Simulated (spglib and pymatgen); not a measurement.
A powder of NaY3SiS7 is hexagonal.

Simulated powder pattern, Co Kα, λ = 1.79026 Å (kinematic, ideal powder, no thermal factors, no anomalous dispersion; the 18 strongest lines at most, above 1 %, up to 2θ = 90°):

```csv
2θ (°),I/Imax (%)
21.53,34
23.90,39
27.46,42
30.01,100
31.79,33
36.24,22
36.71,39
40.65,48
42.03,66
42.08,45
43.83,71
43.88,70
47.70,55
48.97,51
58.13,29
59.89,34
81.83,25
88.27,22
```

Question: Assign Miller indices and find the cell.

Answer: Centring P, a = 9.9851 Å, b = 9.9851 Å, c = 5.7561 Å, α = 90.00°, β = 90.00°, γ = 120.00°. Lines: 21.53° (1 0 -1 1), 23.90° (2 0 -2 0), 27.46° (1 1 -2 1), 30.01° (2 0 -2 1), 31.79° (2 1 -3 0)+(1 2 -3 0), 36.24° (0002), 36.71° (2 1 -3 1)+(1 2 -3 1), 40.65° (3 0 -3 1), 42.03° (2 2 -4 0), 42.08° (1 1 -2 2), 43.83° (3 1 -4 0)+(1 3 -4 0), 43.88° (2 0 -2 2), 47.70° (1 3 -4 1)+(3 1 -4 1), 48.97° (2 1 -3 2)+(1 2 -3 2), 58.13° (1 3 -4 2)+(3 1 -4 2), 59.89° (4 1 -5 1)+(1 4 -5 1), 81.83° (1 5 -6 2)+(5 1 -6 2), 88.27° (6 1 -7 1)+(1 6 -7 1). The structure behind the pattern has space group P6₃ (No. 173); the lines alone need not fix it.

Coordinates from mp-7220 of the Materials Project (computed, not measured). (spglib and pymatgen; tolerance 0.01 Å.)
